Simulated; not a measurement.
Method: the program with frozen-core CCSD(T)/cc-pVDZ // B3LYP-D3(BJ)/def2-SVP.

Input for the program:
```yaml
crystal:
  periodic: [false, false, false]
  atoms:
    - { symbol: O, position_ang: [2.576031, 0.773081, 0.295582] }
    - { symbol: C, position_ang: [1.339465, 0.35924, 0.146831] }
    - { symbol: C, position_ang: [0.997768, -1.006409, -0.095217] }
    - { symbol: C, position_ang: [-0.317811, -1.359319, -0.239442] }
    - { symbol: C, position_ang: [-1.339464, -0.35924, -0.146831] }
    - { symbol: O, position_ang: [-2.576034, -0.773081, -0.295582] }
    - { symbol: C, position_ang: [-0.997767, 1.006409, 0.095217] }
    - { symbol: C, position_ang: [0.317811, 1.359319, 0.239442] }
    - { symbol: H, position_ang: [3.233933, 0.05885, 0.224668] }
    - { symbol: H, position_ang: [1.78627, -1.760329, -0.163814] }
    - { symbol: H, position_ang: [-0.620685, -2.391365, -0.425334] }
    - { symbol: H, position_ang: [-3.233934, -0.058851, -0.224668] }
    - { symbol: H, position_ang: [-1.78627, 1.760328, 0.163814] }
    - { symbol: H, position_ang: [0.620685, 2.391366, 0.425334] }
basis:
  gaussian: { orbitals: cc-pVDZ }
correlation:
  method: ccsd_t
total_charge: 1
magnetization:
  spin_polarized: true
  initial_magnetization: 1
```

Output:

```
Functional definition: HF
1308 factors; integrals over basis functions are off by at most 1.4e-3 eV
mean field evaluation 1: about -10340.5847 eV, gradient 3.3e1 eV
mean field evaluation 2: about -10340.5902 eV, gradient 3.3e1 eV
mean field evaluation 4: about -10345.8228 eV, gradient 3.9e0 eV
mean field evaluation 8: about -10345.9312 eV, gradient 2.5e-1 eV
mean field evaluation 16: about -10345.0843 eV, gradient 1.4e1 eV
mean field evaluation 32: about -10345.9378 eV, gradient 1.3e-3 eV
mean field evaluation 64: about -10343.9703 eV, gradient 8.4e-1 eV
mean field evaluation 96: about -10343.9528 eV, gradient 7.9e-4 eV
mean field -10345.93776123 eV, -380.2061999969 hartree, gradient 2.4e-6 eV, S^2 0.805359; 6 other end points of the search recorded, 0 dependent functions left out
determinant -10345.93776123 eV, -380.2061999969 hartree, with singles and doubles -10377.47446017 eV, -381.3651523064 hartree
determinant -10343.95278413 eV, -380.1332534337 hartree, with singles and doubles -10375.35675827 eV, -381.2873281971 hartree
8 core orbitals not correlated
reference -10345.93776123 eV, -380.2061999969 hartree; 21, 20 occupied and 113, 114 virtual orbitals, 1308 factors
second order -30.24499724 eV of doubles, -0.00000000 eV of singles
cycle   1  -31.53706930 eV  change   -3.7e-4 eV  update   3.7e-3
cycle   2  -31.53721828 eV  change   -1.5e-4 eV  update   2.9e-3
cycle   3  -31.53577437 eV  change    1.4e-3 eV  update   2.1e-3
cycle   4  -31.53853533 eV  change   -2.8e-3 eV  update   8.7e-4
cycle   5  -31.54017838 eV  change   -1.6e-3 eV  update   4.8e-4
cycle   6  -31.53953533 eV  change    6.4e-4 eV  update   1.9e-4
cycle   7  -31.53928799 eV  change    2.5e-4 eV  update   9.8e-5
cycle   8  -31.53919294 eV  change    9.5e-5 eV  update   2.3e-5
cycle   9  -31.53915011 eV  change    4.3e-5 eV  update   1.0e-5
perturbative correction -1.23609005 eV, -0.0454254715 hartree
Total energy: -10378.71300139 eV, -381.4106678569 hartree
```

Cost: about 6 core-minutes (a rough figure).
